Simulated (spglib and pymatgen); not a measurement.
# Li$_{3}$VS$_{4}$: a form to analyse

Li3VS4: cubic, a = 5.9331 Å, b = 5.9331 Å, c = 5.9331 Å, α = 90.00°, β = 90.00°, γ = 90.00°.

Problem. Give the spacings of the planes (-2 3 0) and (3 2 -2) and the angle between them.

Solution. d(-2 3 0) = 1.646 Å, d(3 2 -2) = 1.439 Å, angle between normals 90.0°; both lie in the zone [-6 -4 -13].

Problem. Compute d for (233) and (0 -2 3) and their interplanar angle.

Solution. d(233) = 1.265 Å, d(0 -2 3) = 1.646 Å, angle between normals 79.8°; both lie in the zone [15 -6 -4].

Problem. Give the spacings of the planes (213) and (123) and the angle between them.

Solution. d(213) = 1.586 Å, d(123) = 1.586 Å, angle between normals 21.8°; both lie in the zone [-1 -1 1].

Structure: Materials Project mp-760375, relaxed with DFT. By spglib and pymatgen, symprec 0.01 Å.
